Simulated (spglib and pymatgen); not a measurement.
# LaNi4B in P6/mmm

Space group P6/mmm (No. 191); a = b = 5.0748 Å, c = 6.9301 Å, α = β = 90.00°, γ = 120.00°

```
atom  site  symmetry       x       y       z
----  ----  --------  ------  ------  ------
La      1b     6/mmm  0.0000  0.0000  0.5000
La      1a     6/mmm  0.0000  0.0000  0.0000
Ni      2c      -6m2  0.3333  0.6667  0.0000
Ni      6i       2mm  0.5000  0.5000  0.2941
B       2d      -6m2  0.3333  0.6667  0.5000
```

In the conventional cell, repeated periodically, the La atom at (0.0000, 0.0000, 0.5000) of the first cell is removed; no atom relaxes.

**Question.** Which space group has the crystal after this change?

**Answer.** Hexagonal, point group 6/mmm (order 24, from 24), Pearson symbol hP11. (No energy is implied.) Sites in one of the equivalent settings:

Space group P6/mmm (No. 191); a = b = 5.0748 Å, c = 6.9301 Å, α = β = 90.00°, γ = 120.00°

```csv
atom,site,symmetry,x,y,z
La,1a,6/mmm,0.0000,0.0000,0.0000
Ni,2c,-6m2,0.3333,0.6667,0.0000
Ni,6i,2mm,0.5000,0.5000,0.2941
B,2d,-6m2,0.3333,0.6667,0.5000
```

Coordinates from mp-4634 of the Materials Project (computed, not measured). Worked out with spglib and pymatgen to 0.01 Å.
